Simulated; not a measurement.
# Amorphous SiCO: valence band and core levels

How wide do site differences make the core lines of amorphous SiCO?

Calculated with an electronic-structure code; DFT, LDA, plane-wave PAW, scalar-relativistic; PAW set soft_1.

### 1. Starting point

The cell holds 42 atoms: 14 Si, 14 O and 14 C. Cell: a = 8.400 Å, b = 8.400 Å, c = 8.400 Å, α = 90.0°, β = 90.0°, γ = 90.0°. How the cell was made: glass; density 2.2 g/cm³; hottest run set to 3500 K; random start, relaxed, three short dynamics runs, relaxed.

### 2. Relaxation

Random starting positions are first pushed apart, with loose settings.

Input file input.yaml:

```yaml
crystal:
  lattice:
    - [8.400328157, 0.0, 0.0]
    - [0.0, 8.400328157, 0.0]
    - [0.0, 0.0, 8.400328157]
  atoms:
    - { symbol: Si, position: [0.5381643515, 0.3432708698, 0.3690672398] }
    - { symbol: Si, position: [0.3744967656, 0.9874449902, 0.6327562726] }
    - { symbol: Si, position: [0.6743239305, 0.3299634554, 0.6799176612] }
    - { symbol: Si, position: [0.1229723749, 0.051729232, 0.8501913468] }
    - { symbol: Si, position: [0.7852109593, 0.048083487, 0.2074392662] }
    - { symbol: Si, position: [0.1222823988, 0.1863363187, 0.4972679127] }
    - { symbol: Si, position: [0.7594665768, 0.5398572043, 0.1068800786] }
    - { symbol: Si, position: [0.8869644908, 0.4541357016, 0.5392471125] }
    - { symbol: Si, position: [0.3618555214, 0.3120410174, 0.8812891944] }
    - { symbol: Si, position: [0.692619621, 0.799769674, 0.9736249402] }
    - { symbol: Si, position: [0.6312633535, 0.6540000793, 0.5922215684] }
    - { symbol: Si, position: [0.9092304262, 0.7674444127, 0.5336816651] }
    - { symbol: Si, position: [0.3136245277, 0.7813993248, 0.8275204226] }
    - { symbol: Si, position: [0.993796309, 0.8349731186, 0.059263361] }
    - { symbol: O, position: [0.4916721618, 0.4759116102, 0.5308136136] }
    - { symbol: O, position: [0.2629831049, 0.9573361407, 0.2082181025] }
    - { symbol: O, position: [0.0847437252, 0.7322297513, 0.8164061459] }
    - { symbol: O, position: [0.1997285362, 0.9537573482, 0.3997326718] }
    - { symbol: O, position: [0.1858680967, 0.300574467, 0.1128111036] }
    - { symbol: O, position: [0.967175447, 0.1848705042, 0.9625745532] }
    - { symbol: O, position: [0.1180704, 0.5764275422, 0.1735773013] }
    - { symbol: O, position: [0.9959721602, 0.5497892801, 0.8717219346] }
    - { symbol: O, position: [0.7075035419, 0.4485620671, 0.2596123833] }
    - { symbol: O, position: [0.8721044824, 0.8852744206, 0.7840334477] }
    - { symbol: O, position: [0.5545382827, 0.0785618507, 0.590248294] }
    - { symbol: O, position: [0.9472550512, 0.3537920127, 0.6903758925] }
    - { symbol: O, position: [0.5584815295, 0.7641263582, 0.2278907228] }
    - { symbol: O, position: [0.0119718435, 0.3846971665, 0.2381909236] }
    - { symbol: C, position: [0.7722750396, 0.3447910684, 0.923225913] }
    - { symbol: C, position: [0.6971293876, 0.5375460266, 0.896593835] }
    - { symbol: C, position: [0.5224987582, 0.620571431, 0.8968786779] }
    - { symbol: C, position: [0.9388792828, 0.0614003061, 0.5267372809] }
    - { symbol: C, position: [0.6694432443, 0.8427601895, 0.157561258] }
    - { symbol: C, position: [0.1992011714, 0.3973853029, 0.3008830242] }
    - { symbol: C, position: [0.5036708424, 0.1174523088, 0.4481332934] }
    - { symbol: C, position: [0.2561274072, 0.6568970399, 0.0934878328] }
    - { symbol: C, position: [0.0875683671, 0.1637575019, 0.1653783401] }
    - { symbol: C, position: [0.418901576, 0.3307122547, 0.5471455337] }
    - { symbol: C, position: [0.1834717959, 0.7263611843, 0.4804130699] }
    - { symbol: C, position: [0.4068181151, 0.1719382064, 0.1149877032] }
    - { symbol: C, position: [0.1214584125, 0.6404453152, 0.3150130803] }
    - { symbol: C, position: [0.0615139868, 0.7635604687, 0.6743645363] }
kpoints:
  mp_grid: { grid: [1, 1, 1] }
scf:
  occupations: { method: fermi_dirac, width: 0.1 }
  n_extra_bands: 27
hamiltonian:
  xc: lda
  pseudopotentials: { kind: paw, paw: { folder: soft_1 }, xc_functional: pbe }
output:
  forces: true
basis:
  ecutwfc: 320
relax:
  f_tol: 0.2
  max_steps: 25
```

Run with:

```sh
dft run input.yaml --threads 8 --pin off --max-ram 23552MiB --backend cpu --events-out ev --progress --plain --runs-dir out
```

Numbers of over 12 decimals in the logs are rounded to 6 here.

Output:

```text
Warning: basis.ecutwfc = 320 eV is below the records' recommended 420 eV, and the density's cutoff is lower with it unless basis.ecutrho_ratio is high enough to keep the records' density cutoff: compare with a run at a higher cutoff
scf.n_extra_bands = 27 over 98 filled bands (N_el = 196.0): the run solves 125 bands
Engine: dft, aarch64-unknown-linux-gnu
Pseudopotentials: kind: paw
Pseudopotential: Si, paw, valence charge 4, recommended cutoff 420 eV (normal), soft_1/Si.paw
Pseudopotential: O, paw, valence charge 6, recommended cutoff 420 eV (normal), soft_1/O.paw
Pseudopotential: C, paw, valence charge 4, recommended cutoff 420 eV (normal), soft_1/C.paw
Functional definition: SPW92
  exchange = slater_x
  correlation = pw_c
Crystal: 42 atoms, lattice volume = 592.773 Å³
Basis set: ecut = 320 eV, 7809 PW (Γ)
Bands: 125, of which v1, the nominal top of the filled ones, is band 98 counted from 1 (97 counted from 0)
Symmetry: 1 space group operations
Space group: P1 (ITA 1), of the structure as read, at distance tolerance 8.4e-5 Å
k-points: 1
Non-local potential: Si, projectors of the file, l = 0: 2, l = 1: 2, l = 2: 1
Non-local potential: O, projectors of the file, l = 0: 2, l = 1: 2, l = 2: 1
Non-local potential: C, projectors of the file, l = 0: 2, l = 1: 2, l = 2: 1
PAW form: soft (Blöchl's): semilocal exchange-correlation on the pseudo side does not see the compensation charge
PAW frozen core: Si, regenerated for the run's functional, and the local potential with it (the file was generated under x = pbe(κ = 0.804, μ = 0.219515), c = pbe(β = 0.066725))
PAW frozen core: O, regenerated for the run's functional, and the local potential with it (the file was generated under x = pbe(κ = 0.804, μ = 0.219515), c = pbe(β = 0.066725))
PAW frozen core: C, regenerated for the run's functional, and the local potential with it (the file was generated under x = pbe(κ = 0.804, μ = 0.219515), c = pbe(β = 0.066725))
PAW one-centre angular grid: Si, 110 points (default); XC on 64 Gauss nodes
PAW one-centre angular grid: O, 110 points (default); XC on 64 Gauss nodes
PAW one-centre angular grid: C, 110 points (default); XC on 64 Gauss nodes
Initial density: superposition of atomic densities (chi_scale 0.1, normalization cell, long waves 10 % of neutral atoms (reshape's long-wave potential 1.10 eV rms, cloud 1.77 Å wide))
Initial wavefunctions: pseudopotential atomic-orbital guess
Functional: x = slater, c = lda
SCF iter   1: F=—  HF=-19645.271362 eV  |F-HF|=—  |Δ(HF+E_count)|=         —  Δρ=1.88e-1  dr2=5.78e2  ethr=3.10e-3  ⟨swp⟩=8.0  Hψ=628  notcnv=0
preconditioner: auto → Kerker (q_TF=auto, 2.269 Å⁻¹)  [metal: Δε(μ)=0.213 eV  Ē_g=8.363 eV  σ=0.100 eV  W_gap=0.41  n_scr=122 (ndim 8)  ℏωp=20.9 eV  f_vac=0.006  D(μ)=20.10/eV (n_scr^D=146)]
[...]
relax step   5: F+E_penalty+E_count = -19634.88437591 eV  Δ(F+E_penalty+E_count) = -6.422e0 eV  max|allowed force component| = 3.289e0 eV/Å  Δτ_max = 0.1952 Å  (7 SCF iters, dr2 threshold 1.00e-4 eV, accepted)
relax step  10: F+E_penalty+E_count = -19650.25238690 eV  Δ(F+E_penalty+E_count) = -2.491e0 eV  max|allowed force component| = 2.046e0 eV/Å  Δτ_max = 0.1962 Å  (8 SCF iters, dr2 threshold 1.00e-4 eV, accepted)
relax step  15: F+E_penalty+E_count = -19659.70204753 eV  Δ(F+E_penalty+E_count) = -2.357e0 eV  max|allowed force component| = 4.853e0 eV/Å  Δτ_max = 0.1925 Å  (8 SCF iters, dr2 threshold 1.00e-4 eV, accepted)
relax step  20: F+E_penalty+E_count = -19667.90404811 eV  Δ(F+E_penalty+E_count) = -1.574e0 eV  max|allowed force component| = 3.234e0 eV/Å  Δτ_max = 0.1990 Å  (7 SCF iters, dr2 threshold 1.00e-4 eV, accepted)
relax step  25: F+E_penalty+E_count = -19671.45263150 eV  Δ(F+E_penalty+E_count) = -4.321e-1 eV  max|allowed force component| = 2.808e0 eV/Å  Δτ_max = 0.1968 Å  (11 SCF iters, accepted)
Step failed. What follows is not a result of the run: it is the report of the last solve that finished, which converged after 11 SCF iterations.
Free energy (F): -19671.452631 eV
Harris-Foulkes:  -19671.452632 eV  (|F-HF|=1.39e-8)
Internal energy: -19671.424501 eV  (E = F + TS)
E sigma→0 (E₀):  -19671.438566 eV
Entropy (-TS):   -0.028131 eV (-0.670 meV/atom)
Fermi energy:    5.210694 eV
--- Per-component energies (eV) ---
  E_band       = -792.731663
  E_kinetic    = 4193.896620
  E_local      = -11869.611678  (includes V_loc(G=0)·N_el)
  E_nonlocal   = 1406.834474
  E_hartree    = 4489.242942
  E_xc         = -2414.786024
  E_vxc        = -2737.717609  (∫ρ·V_xc dr)
  E_paw        = -10203.012524  (= ΣΔE_a)
  E_vpaw       = -764.655639  (= ΣTr[D̂ρ^β])
  E_aug_tail   = 0.033901  (compensation charges beyond the density's cutoff)
  E_ewald      = -5277.439398
  E_core_change = 3.417186  (= ΣΔE_core)
  E_smearing   = -0.028131  (= −TS)
  E_closure    = 0.000000  (closes the sum)
  Σ components = -19671.452631   (vs F -19671.452631, Δ=0.00e0)
--- Forces (eV/Å), atoms counted from 1 ---
  atom   1  Si     0.18393639     0.08520560    -0.06142400
  atom   2  Si     0.08826818    -0.02628026    -0.09700640
  atom   3  Si     0.09347874     0.02207338     0.03627739
  atom   4  Si    -0.13123474     0.14409765    -0.16386927
  atom   5  Si    -0.14947495     0.01144504    -0.13110843
  atom   6  Si    -0.18799064     0.09954727    -0.01933764
  atom   7  Si    -0.16725066    -0.10646580     0.01881839
  atom   8  Si     0.09472886    -0.36585242    -0.03919215
[...]
atom  39  C     -0.11732542    -0.28726702    -0.25288865
  atom  40  C     -0.34179318     0.12444220     0.14822957
  atom  41  C      0.53537694     1.00285184     0.03658561
  atom  42  C     -0.36831286    -0.01094738     0.07545676
  max |Σ_I F_I| component: 1.15e-4 eV/Å
End of that report.
Error: geometry relaxation did not converge after 25 steps: max|allowed force component| = 2.81e0 eV/Å (threshold 2.0e-1). Raise `relax.max_steps` over both its present limit and 25, loosen `relax.f_tol`, or start from a geometry closer to equilibrium. Where this run's directory can be resumed (`checkpoint.write`), a resume goes on for up to `relax.max_steps` more
```

Elapsed: 20 s, on 8 threads of Arm Neoverse V2, shared host; peak memory 0.42 GiB.

The run stopped before the relaxation met all its tests.

The program's message: “Error: geometry relaxation did not converge after 25 steps: max|allowed force component| = 2.81e0 eV/Å (threshold 2.0e-1). Raise `relax.max_steps` over both its present limit and 25, loosen `relax.f_t …”

(Part 1 of 7 ends here.)

[Logs are printed without paths, hosts, clocks, repeated set-up lines and the standing remarks that a program may print on its own settings, such as how far it seeks lower states.]

[Hosts, paths, dates, database ids (printed as entryN), source tags and the programs' standing remarks are cut or masked in the printed files.]

[Maps of the electrostatic potential energy from the program leave out the sawtooth potential of an applied field or a dipole correction, so their vacuum need not be flat; work functions include it.]
